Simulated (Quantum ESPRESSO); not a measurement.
## Quantum ESPRESSO run on LiMg (P1, 4 atoms in the cell): self-consistent single point

Method: PBEsol, GBRV 1.5 ultrasoft (PBESOL) pseudopotentials (plane waves; Quantum ESPRESSO).

Input:

```fortran
&CONTROL
 calculation = 'scf'
 prefix = 'run'
 outdir = './tmp'
 pseudo_dir = './'
 tprnfor = .true.
 tstress = .true.
/
&SYSTEM
 ibrav = 0
 celldm(1) = 11.1543279534
 nat = 4
 ntyp = 2
 ecutwfc = 40
 ecutrho = 200
 occupations = 'smearing'
 smearing = 'fd'
 degauss = 0.0099958
/
&ELECTRONS
 conv_thr = 1.0e-11
/
ATOMIC_SPECIES
Li     6.9400  li_pbesol_v1.4.uspp.F.UPF
Mg    24.3050  mg_pbesol_v1.4.uspp.F.UPF
CELL_PARAMETERS {alat}
   0.9651779566    -0.2615941744     0.0000000000
   0.9651779566     0.2615941744     0.0000000000
  -0.4144477526     0.0000000000     0.8070653545
ATOMIC_POSITIONS {alat}
Li    0.4192931299   -0.0086503962    0.5789241201
Li    1.0792863828    0.0092060222    0.2338245886
Mg   -0.0805530388   -0.0010712281    0.6445207779
Mg    1.6137908127    0.0005153405    0.1568612223
K_POINTS {automatic}
7 7 4  0 0 0
```

Output, abridged:

```
     G-vector sticks info
     --------------------
     sticks:   dense  smooth     PW     G-vecs:    dense   smooth      PW
     Sum        1001     801    259                27015    19361    3711

     bravais-lattice index     =            0
     lattice parameter (alat)  =      11.1543  a.u.
     unit-cell volume          =     565.5935 (a.u.)^3
     number of atoms/cell      =            4
     number of atomic types    =            2
     number of electrons       =        26.00
     number of Kohn-Sham states=           17
     kinetic-energy cutoff     =      40.0000  Ry
     charge density cutoff     =     200.0000  Ry
     scf convergence threshold =      1.0E-11
     mixing beta               =       0.7000
     number of iterations used =            8  plain     mixing
     Exchange-correlation= SLA  PW   PSX  PSC
                           (   1   4  10   8   0   0   0)

     crystal axes: (cart. coord. in units of alat)
               a(1) = (   0.965178  -0.261594   0.000000 )
               a(2) = (   0.965178   0.261594   0.000000 )
               a(3) = (  -0.414448   0.000000   0.807065 )

     reciprocal axes: (cart. coord. in units 2 pi/alat)
               b(1) = (  0.518039 -1.911358  0.266026 )
               b(2) = (  0.518039  1.911358  0.266026 )
               b(3) = ( -0.000000  0.000000  1.239057 )

     ./li_pbesol_v1.4.uspp.F.UPF
     Pseudo is Ultrasoft, Zval =  3.0
     Using radial grid of  751 points,  5 beta functions with:
     Q(r) pseudized with 10 coefficients,  rinner =    1.150   1.150   1.150

     ./mg_pbesol_v1.4.uspp.F.UPF
     Pseudo is Ultrasoft, Zval = 10.0
     Using radial grid of  821 points,  7 beta functions with:
     Q(r) pseudized with  8 coefficients,  rinner =    1.200   1.200   1.200
                                                       1.200   1.200

     atomic species   valence    mass     pseudopotential
     Li                3.00     6.94000     Li( 1.00)
     Mg               10.00    24.30500     Mg( 1.00)

     No symmetry found

   Cartesian axes

     site n.     atom                  positions (alat units)
         1        Li     tau(   1) = (   0.4192931  -0.0086504   0.5789241  )
         2        Li     tau(   2) = (   1.0792864   0.0092060   0.2338246  )
         3        Mg     tau(   3) = (  -0.0805530  -0.0010712   0.6445208  )
         4        Mg     tau(   4) = (   1.6137908   0.0005153   0.1568612  )

     number of k points=    99  Fermi-Dirac smearing, width (Ry)=  0.0100
                       cart. coord. in units 2pi/alat
        k(    1) = (   0.0000000   0.0000000   0.0000000), wk =   0.0102041
        k(    2) = (   0.0000000   0.0000000   0.3097643), wk =   0.0204082
        k(    3) = (   0.0000000   0.0000000  -0.6195285), wk =   0.0102041
   [... 96 lines left out ...]

     Dense  grid:    27015 G-vectors     FFT dimensions: (  54,  54,  45)

     Smooth grid:    19361 G-vectors     FFT dimensions: (  45,  45,  45)

     Initial potential from superposition of free atoms

     starting charge      24.4979, renormalised to      26.0000

     Self-consistent Calculation

     iteration #  1     ecut=    40.00 Ry     beta= 0.70
     Davidson diagonalization with overlap
     ethr =  1.00E-02,  avg # of iterations =  4.3

     total energy              =    -278.46071836 Ry
     estimated scf accuracy    <       1.66252096 Ry

     iteration #  2     ecut=    40.00 Ry     beta= 0.70
     Davidson diagonalization with overlap
     ethr =  6.39E-03,  avg # of iterations =  2.3

     total energy              =    -278.93562709 Ry
     estimated scf accuracy    <       0.28031648 Ry

     iteration #  3     ecut=    40.00 Ry     beta= 0.70
     Davidson diagonalization with overlap
     ethr =  1.08E-03,  avg # of iterations =  2.3

     total energy              =    -278.98173745 Ry
     estimated scf accuracy    <       0.00678629 Ry

   [... 6 blocks of this kind left out ...]

     iteration # 10     ecut=    40.00 Ry     beta= 0.70
     Davidson diagonalization with overlap
     ethr =  1.09E-11,  avg # of iterations =  2.2

     total energy              =    -278.98341743 Ry
     estimated scf accuracy    <          3.5E-10 Ry

     iteration # 11     ecut=    40.00 Ry     beta= 0.70
     Davidson diagonalization with overlap
     ethr =  1.36E-12,  avg # of iterations =  2.4

     End of self-consistent calculation

          k = 0.0000 0.0000 0.0000 (  2409 PWs)   bands (ev):

   -72.2192 -72.1931 -42.4128 -42.3624 -39.1851 -39.1832 -39.1671 -39.1597
   -39.1485 -39.1388  -2.3055   2.3403   3.0553   3.2296   3.4329   5.2123
     5.5399

          k = 0.0000 0.0000 0.3098 (  2410 PWs)   bands (ev):

   -72.2191 -72.1932 -42.4126 -42.3626 -39.1837 -39.1826 -39.1672 -39.1597
   -39.1505 -39.1388  -1.9646   0.8443   2.4371   2.6730   4.9801   6.4112
     7.4682

   [... 97 blocks of this kind left out ...]

     the Fermi energy is     3.3478 ev

!    total energy              =    -278.98341743 Ry
     estimated scf accuracy    <          4.3E-12 Ry
     smearing contrib. (-TS)   =      -0.00936654 Ry
     internal energy E=F+TS    =    -278.97405089 Ry

     The total energy is F=E-TS. E is the sum of the following terms:
     one-electron contribution =    -251.49961434 Ry
     hartree contribution      =     117.83525696 Ry
     xc contribution           =     -39.74514190 Ry
     ewald contribution        =    -105.56455161 Ry

     convergence has been achieved in  11 iterations

     Forces acting on atoms (cartesian axes, Ry/au):

     atom    1 type  1   force =     0.00864474    0.00185096   -0.00777219
     atom    2 type  1   force =     0.00360441   -0.00238764    0.00080535
     atom    3 type  2   force =    -0.00958812    0.00150222   -0.00293328
     atom    4 type  2   force =    -0.00266103   -0.00096553    0.00990012

     Total force =     0.019150     Total SCF correction =     0.000008

          total   stress  (Ry/bohr**3)                   (kbar)     P=        0.86
  -0.00002023  -0.00001268   0.00000099           -2.98       -1.86        0.15
  -0.00001268   0.00007231   0.00000673           -1.86       10.64        0.99
   0.00000099   0.00000673  -0.00003464            0.15        0.99       -5.10

   JOB DONE.
```

The run converged in 11 iterations.

The starting cell comes from a database of computed structures (which also holds hypothetical and non-ambient phases and stackings), without a prior relaxation at this level. Its atoms were displaced at random from the sites of space group no. 12.

Cost on one core of a shared machine: roughly 2 min.
